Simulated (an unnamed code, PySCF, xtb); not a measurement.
Reaction (SMILES): C1=C[SiH2]CC[SiH2]1 + 4 C (CH4) + 2 [SiH4] (SiH4) -> C=C (C2H4) + CC (C2H6) + 4 C[SiH3] [methylsilane]
Geometries: B3LYP-D3(BJ)/def2-TZVP minima from the unnamed code, one conformer each, not searched for the lowest. Frequencies are from the unnamed code or PySCF.

Wanted: bond separation energy (enthalpy at 298 K, with B3LYP-D3(BJ) rigid-rotor harmonic-oscillator terms), in kJ/mol. Valence correlation only, unless marked. Spin-orbit coupling is left out. Non-relativistic. CBS marks a two-point X^-3 extrapolation of the correlation energy; Hartree-Fock from the larger set. The bracket is a focal-point correction in the basis named.

```csv
level,program,bond separation energy (kJ/mol)
GFN2-xTB,xtb,…
BLYP-D4/def2-TZVPD,unnamed code + dftd4,…
B3LYP-D4/def2-TZVPD,unnamed code + dftd4,14.8
PBE0-D3(BJ)/def2-TZVP,unnamed code + dftd3,7.3
PBE0/def2-TZVP,unnamed code,-0.8
BHLYP-D3(BJ)/def2-TZVPD,unnamed code + dftd3,…
r2SCANh-D4/def2-TZVPD,unnamed code + dftd4,7.6
r2SCAN0-D4/def2-TZVPD,unnamed code + dftd4,5.5
HSE06/def2-TZVPD,unnamed code,-0.6
CAM-B3LYP/def2-TZVPD,unnamed code,-3.8
LC-wPBE-D3(BJ)/def2-TZVPD,unnamed code + dftd3,8.5
wB97M-V/def2-TZVPD,unnamed code,5.9
wB97X/def2-TZVPD,unnamed code,…
B2GP-PLYP/def2-TZVPD,unnamed code,6.7
SCS-MP2/6-31G,unnamed code,24.3
"RI-MP2/CBS(cc-pV(T+d)Z,cc-pV(Q+d)Z)+[CCSD(T)-MP2]/cc-pV(T+d)Z",unnamed code,10.0
```

Task: Some entries are withheld; supply them.

Result: 
- GFN2-xTB, bond separation energy (kJ/mol): 32.4
- BLYP-D4/def2-TZVPD, bond separation energy (kJ/mol): 21.0
- BHLYP-D3(BJ)/def2-TZVPD, bond separation energy (kJ/mol): 7.5
- wB97X/def2-TZVPD, bond separation energy (kJ/mol): -4.3
